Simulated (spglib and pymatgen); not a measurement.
CeCuSi₂Pd in I-4m2

Space group I-4m2 (No. 119); a = 4.146 Å, b = 4.146 Å, c = 9.964 Å, α = 90.00°, β = 90.00°, γ = 90.00°

```
atom  site  symmetry       x       y       z
----  ----  --------  ------  ------  ------
Ce      2b      -4m2  0.0000  0.0000  0.5000
Si      4e      2mm.  0.0000  0.0000  0.1193
Cu      2c      -4m2  0.0000  0.5000  0.2500
Pd      2d      -4m2  0.5000  0.0000  0.2500
```

Question: Do the factor-group analysis of the Γ-point phonons.

Answer: Point group -42m, 5 atoms in the primitive cell, 15 modes. Γ = A1 + 4B2 + 5E. Acoustic: B2 + E. IR active: 3B2 + 4E. Raman active: A1 + 3B2 + 4E. Silent: none. (Labels as in phonopy's character tables, standard setting.)

The structure is the DFT-relaxed one (GGA, GGA+U or r2SCAN) of Materials Project entry mp-1226625. (spglib and pymatgen; tolerance 0.01 Å.)
